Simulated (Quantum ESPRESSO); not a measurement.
**Quantum ESPRESSO run on KBr (Fm-3m, 2 atoms in the cell): self-consistent single point**

Computed with PBE, SSSP 1.1.2 efficiency (PBE) pseudopotentials (plane waves; Quantum ESPRESSO).

Input:

```fortran
&control
    calculation = 'scf'
    prefix = 'run'
    outdir = './tmp/'
    pseudo_dir = './'
    tprnfor = .true.
    tstress = .true.
/
&system
    ibrav = 2
    celldm(1) = 12.409831460
    nat = 2
    ntyp = 2
    ecutwfc = 50
    ecutrho = 400
    occupations = 'smearing'
    smearing = 'fd'
    degauss = 0.000734986
/
&electrons
    conv_thr = 1e-8
    mixing_beta = 0.7
/
ATOMIC_SPECIES
K     39.0983  K.pbe-spn-kjpaw_psl.1.0.0.UPF
Br    79.9040  br_pbe_v1.4.uspp.F.UPF
ATOMIC_POSITIONS alat
K     0.000000000    0.000000000    0.000000000
Br   -0.500000000    0.500000000    0.500000000
K_POINTS automatic
3 3 3  0 0 0
```

Output (repeated stretches shortened):

```
     file K.pbe-spn-kjpaw_psl.1.0.0.UPF: wavefunction(s)  3S renormalized
     G-vector sticks info
     --------------------
     sticks:   dense  smooth     PW     G-vecs:    dense   smooth      PW
     Sum        2107    1069    301                64623    22995    3479

     bravais-lattice index     =            2
     lattice parameter (alat)  =      12.4098  a.u.
     unit-cell volume          =     477.7907 (a.u.)^3
     number of atoms/cell      =            2
     number of atomic types    =            2
     number of electrons       =        16.00
     number of Kohn-Sham states=           12
     kinetic-energy cutoff     =      50.0000  Ry
     charge density cutoff     =     400.0000  Ry
     scf convergence threshold =      1.0E-08
     mixing beta               =       0.7000
     number of iterations used =            8  plain     mixing
     Exchange-correlation=  SLA  PW   PBX  PBC
                           (   1   4   3   4   0   0   0)

     crystal axes: (cart. coord. in units of alat)
               a(1) = (  -0.500000   0.000000   0.500000 )
               a(2) = (   0.000000   0.500000   0.500000 )
               a(3) = (  -0.500000   0.500000   0.000000 )

     reciprocal axes: (cart. coord. in units 2 pi/alat)
               b(1) = ( -1.000000 -1.000000  1.000000 )
               b(2) = (  1.000000  1.000000  1.000000 )
               b(3) = ( -1.000000  1.000000 -1.000000 )

     ./K.pbe-spn-kjpaw_psl.1.0.0.UPF
     Pseudo is Projector augmented-wave + core cor, Zval =  9.0
     Shape of augmentation charge: PSQ
     Using radial grid of 1165 points,  6 beta functions with:
     Q(r) pseudized with 0 coefficients

     ./br_pbe_v1.4.uspp.F.UPF
     Pseudo is Ultrasoft + core correction, Zval =  7.0
     Using radial grid of  879 points,  6 beta functions with:
     Q(r) pseudized with  8 coefficients,  rinner =    1.100   1.100   1.100
                                                       1.100   1.100

     atomic species   valence    mass     pseudopotential
     K                 9.00    39.09830     K ( 1.00)
     Br                7.00    79.90400     Br( 1.00)

     48 Sym. Ops., with inversion, found

   Cartesian axes

     site n.     atom                  positions (alat units)
         1        K      tau(   1) = (   0.0000000   0.0000000   0.0000000  )
         2        Br     tau(   2) = (  -0.5000000   0.5000000   0.5000000  )

     number of k points=     4  Fermi-Dirac smearing, width (Ry)=  0.0007
                       cart. coord. in units 2pi/alat
        k(    1) = (   0.0000000   0.0000000   0.0000000), wk =   0.0740741
        k(    2) = (  -0.3333333   0.3333333  -0.3333333), wk =   0.5925926
        k(    3) = (   0.0000000   0.6666667   0.0000000), wk =   0.4444444
        k(    4) = (   0.6666667  -0.0000000   0.6666667), wk =   0.8888889

     Dense  grid:    64623 G-vectors     FFT dimensions: (  60,  60,  60)

     Smooth grid:    22995 G-vectors     FFT dimensions: (  40,  40,  40)

     Initial potential from superposition of free atoms

     starting charge      15.9811, renormalised to      16.0000

     Self-consistent Calculation

     iteration #  1     ecut=    50.00 Ry     beta= 0.70
     Davidson diagonalization with overlap
     ethr =  1.00E-02,  avg # of iterations =  7.0

     Threshold (ethr) on eigenvalues was too large:
     Diagonalizing with lowered threshold

     Davidson diagonalization with overlap
     ethr =  3.00E-04,  avg # of iterations =  6.5

     total energy              =    -160.10171956 Ry
     estimated scf accuracy    <       0.04620474 Ry

     iteration #  2     ecut=    50.00 Ry     beta= 0.70
     Davidson diagonalization with overlap
     ethr =  2.89E-04,  avg # of iterations =  2.5

     total energy              =    -160.11441627 Ry
     estimated scf accuracy    <       0.00901749 Ry

     iteration #  3     ecut=    50.00 Ry     beta= 0.70
     Davidson diagonalization with overlap
     ethr =  5.64E-05,  avg # of iterations =  2.0

     total energy              =    -160.11640396 Ry
     estimated scf accuracy    <       0.00021661 Ry

   [... 2 blocks of this kind left out ...]

     iteration #  6     ecut=    50.00 Ry     beta= 0.70
     Davidson diagonalization with overlap
     ethr =  1.07E-09,  avg # of iterations =  4.2

     total energy              =    -160.11645027 Ry
     estimated scf accuracy    <       0.00000020 Ry

     iteration #  7     ecut=    50.00 Ry     beta= 0.70
     Davidson diagonalization with overlap
     ethr =  1.07E-09,  avg # of iterations =  2.0

     End of self-consistent calculation

          k = 0.0000 0.0000 0.0000 (  2837 PWs)   bands (ev):

   -26.5405 -11.0966 -10.0197 -10.0197 -10.0197   1.2134   1.2134   1.2134
     5.6866   8.8180   8.8180   8.8180

          k =-0.3333 0.3333-0.3333 (  2872 PWs)   bands (ev):

   -26.5360 -11.2399 -10.0241 -10.0241  -9.8207   0.2509   0.9485   0.9485
     7.4551   8.9672  10.0224  10.0224

   [... 2 blocks of this kind left out ...]

     the Fermi energy is     1.5755 ev

!    total energy              =    -160.11645030 Ry
     estimated scf accuracy    <          3.7E-09 Ry
     smearing contrib. (-TS)   =       0.00000000 Ry
     internal energy E=F+TS    =    -160.11645030 Ry

     The total energy is F=E-TS. E is the sum of the following terms:
     one-electron contribution =     -27.31618875 Ry
     hartree contribution      =      19.20488900 Ry
     xc contribution           =     -37.49300202 Ry
     ewald contribution        =     -59.09334188 Ry
     one-center paw contrib.   =     -55.41880666 Ry

     convergence has been achieved in   7 iterations

     Forces acting on atoms (cartesian axes, Ry/au):

     atom    1 type  1   force =    -0.00000000   -0.00000000   -0.00000000
     atom    2 type  2   force =    -0.00000000   -0.00000000   -0.00000000

     Total force =     0.000000     Total SCF correction =     0.000000

          total   stress  (Ry/bohr**3)                   (kbar)     P=        9.26
   0.00006294   0.00000000   0.00000000            9.26        0.00        0.00
   0.00000000   0.00006294   0.00000000            0.00        9.26        0.00
   0.00000000   0.00000000   0.00006294            0.00        0.00        9.26

   JOB DONE.
```

The run converged in 7 iterations.

The starting cell has typed, rounded lattice constants, without a prior relaxation at this level. Its lattice was rescaled by up to half a per cent.
